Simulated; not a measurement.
Band structure of CuInSe₂ (I-42d, 8 atoms in the cell).

```xyz
8
Lattice="-2.8397 2.8397 5.7089 2.8397 -2.8397 5.7089 2.8397 2.8397 -5.7089" Properties=species:S:1:pos:R:3 pbc="T T T"
In     0.0000     0.0000     5.7089
In     2.8397     0.0000     2.8545
Cu     0.0000     0.0000     0.0000
Cu     0.0000     2.8397     2.8545
Se     1.5334     1.4199     7.1361
Se     4.2596     1.3063    -1.4272
Se     1.3063     1.4199     1.4272
Se    -1.4199     1.5334     4.2817
```

Computed with PBE (plane waves, PAW).

Settings: kpoints.mp_grid.grid = 3 3 3; hamiltonian.xc = pbe; hamiltonian.pseudopotentials = {kind: paw} (the program's default PAW files); scf.occupations.method = fermi_dirac; scf.occupations.width = 0.01 eV; kpoints.band_path.npoints = 8.

The starting cell has typed, rounded lattice constants, without a prior relaxation at this level. Its lattice was rescaled by a random factor within 2.5 % of one. Spin polarisation is off. The run gives no clean gap (levels at the Fermi energy touch, overlap or are partly filled at this smearing), which alone does not show that the compound is a metal.

Levels in eV from the Fermi level, bands 61 to 68:
```csv
point,61,62,63,64,65,66,67,68
Γ,-1.60,-0.03,-0.03,0.00,0.00,1.86,2.33,3.96
X,-0.84,-0.84,-0.53,-0.53,1.22,1.22,3.30,3.30
Y,-0.87,-0.87,-0.71,-0.71,1.48,1.48,3.81,3.81
S,-1.43,-1.15,-0.77,-0.65,2.19,2.36,2.53,3.38
Z,-1.18,-1.18,-0.93,-0.93,1.84,1.84,2.01,2.01
S1,-1.43,-1.15,-0.77,-0.65,2.19,2.36,2.53,3.38
N,-1.27,-1.24,-1.13,-0.58,2.30,2.71,3.20,3.87
P,-0.85,-0.85,-0.69,-0.69,1.60,1.60,3.04,3.04
Y1,-0.87,-0.87,-0.71,-0.71,1.48,1.48,3.81,3.81
```

No band crosses the Fermi level by more than 0.03 eV along this path.

Keys are those of the program.
